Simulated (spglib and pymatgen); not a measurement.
# K(PIr)₂: a form to analyse

A powder of K(PIr)2 is tetragonal.

Simulated powder pattern, Fe Kα, λ = 1.93735 Å (kinematic, ideal powder, no thermal factors, no anomalous dispersion; the 18 strongest lines at most, above 1 %, up to 2θ = 90°):

```csv
2θ (°),I/Imax (%)
17.00,100
34.39,21
38.68,4.6
40.72,15
44.43,49
52.65,4.1
54.33,26
58.95,16
61.83,16
68.62,20
70.07,12
72.50,3.6
72.76,1.3
82.97,5.2
86.64,6.1
88.20,5.8
```

**Question.** What lattice and cell parameters give these lines?

**Answer.** Centring I, a = b = 3.9371 Å, c = 13.1059 Å, α = β = γ = 90.00°. Lines: 17.00° (002), 34.39° (004), 38.68° (103), 40.72° (110), 44.43° (112), 52.65° (006), 54.33° (114), 58.95° (200), 61.83° (202), 68.62° (116), 70.07° (204), 72.50° (008), 72.76° (213), 82.97° (206), 86.64° (118), 88.20° (220). The structure behind the pattern has space group I4/mmm (No. 139); the lines alone need not fix it.

Structure: Materials Project mp-1206920, relaxed with DFT. By spglib and pymatgen, symprec 0.01 Å.
